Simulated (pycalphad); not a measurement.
An equivalent pycalphad script:

```python
from pycalphad import Database, equilibrium, calculate, variables as v
import numpy as np
db = Database('COST507.tdb')
comps = ['AL', 'LI', 'MG', 'VA']
phases = ['AL12MG17', 'AL2LI3', 'AL4LI9', 'ALLI', 'ALLIMG_TAU', 'ALMG_BETA', 'ALMG_EPS', 'ALMG_GAMMA', 'BCC_A2', 'FCC_A1', 'HCP_A3', 'LIQUID']
eq = equilibrium(db, comps, phases, {v.X('LI'): 0.0295, v.X('MG'): 0.0156, v.T: np.arange(1100, 349, -20), v.P: 101325, v.N: 1}, output=['HM', 'SM'])
```

All values are pycalphad results on the COST 507 light-alloy database (1999) (1 atm), not direct measurements. The data set is of 1999 and partly superseded. Amounts are mole fractions of atoms. Kinetics are ignored, which matters at the lower temperatures.

Results at three of the temperatures:

```
T = 880.00 K, P = 101325 Pa, N = 1 mol of atoms
G = -36700 J/mol, H = 15815 J/mol, S = 59.68 J/(mol K)  (SER reference)
chemical potentials (J/mol): Al -35037, Li -76532, Mg -63179
phase             fraction      x(Al)      x(Li)      x(Mg)
FCC_A1              1.0000     0.9549     0.0295     0.0156
```

```
T = 420.00 K, P = 101325 Pa, N = 1 mol of atoms
G = -13703 J/mol, H = 2221 J/mol, S = 37.91 J/(mol K)  (SER reference)
chemical potentials (J/mol): Al -12538, Li -47479, Mg -21125
phase             fraction      x(Al)      x(Li)      x(Mg)
FCC_A1              0.9632     0.9713     0.0125     0.0162
ALLI                0.0368     0.5262     0.4738   5.46e-05
```

```
T = 360.00 K, P = 101325 Pa, N = 1 mol of atoms
G = -11556 J/mol, H = 510 J/mol, S = 33.52 J/(mol K)  (SER reference)
chemical potentials (J/mol): Al -10389, Li -46265, Mg -17327
phase             fraction      x(Al)      x(Li)      x(Mg)
FCC_A1              0.9384     0.9822     0.0057     0.0121
ALLI                0.0508     0.5237     0.4762   3.65e-05
ALMG_BETA           0.0108     0.6114       none     0.3886
```

Changes of the phase set, refined by bisection:

| T (K) | phases above | phases below |
|---|---|---|
| 926.4 | LIQUID | FCC_A1 + LIQUID |
| 908.6 | FCC_A1 + LIQUID | FCC_A1 |
| 511.1 | FCC_A1 | ALLI + FCC_A1 |
| 385.9 | ALLI + FCC_A1 | ALLI + ALMG_BETA + FCC_A1 |

Database names, with the compositions (at.%) that they take in these runs: ALLI: Al 52 Li 47; ALMG_BETA: Al 61 Mg 39. FCC_A1 is fcc. An entry "none" or "no" means that the model of the phase leaves that element out.
